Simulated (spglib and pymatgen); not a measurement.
## Ba2CaMn2CuF14 structure problem

Space group C2/c (No. 15); a = 13.855 Å, b = 5.482 Å, c = 15.103 Å, α = 90.00°, β = 93.49°, γ = 90.00°

```
atom  site  symmetry       x       y       z
----  ----  --------  ------  ------  ------
Ba      8f         1  0.1880  0.0690  0.1253
Ca      4e         2  0.0000  0.5809  0.2500
Mn      8f         1  0.1229  0.0228  0.3765
Cu      4b        -1  0.0000  0.5000  0.0000
F       8f         1  0.0047  0.0698  0.6557
F       8f         1  0.3591  0.2418  0.0469
F       8f         1  0.2530  0.0961  0.4036
F       8f         1  0.0537  0.4371  0.1180
F       8f         1  0.3390  0.2825  0.2276
F       8f         1  0.1205  0.2859  0.2918
F       8f         1  0.0852  0.2192  0.4889
```

Primitive lattice vectors (Å):
```
 6.9273  -2.7408   0.0000
 6.9273   2.7408   0.0000
-0.9189   0.0000  15.0754
```

Q: Give the reciprocal lattice vectors (with 2π) and the volume of the Brillouin zone.

A: rows in 1/Å:
```
 0.4535  -1.1462   0.0276
 0.4535   1.1462   0.0276
 0.0000   0.0000   0.4168
```

Zone volume 0.4333 Å⁻³.

Q: How many irreducible k-points remain of a Γ-centred 6×6×2 mesh, with time reversal?

A: 26 of 72.

Structure: Materials Project mp-1045850, relaxed with DFT. Analysis: spglib and pymatgen, 0.01 Å.
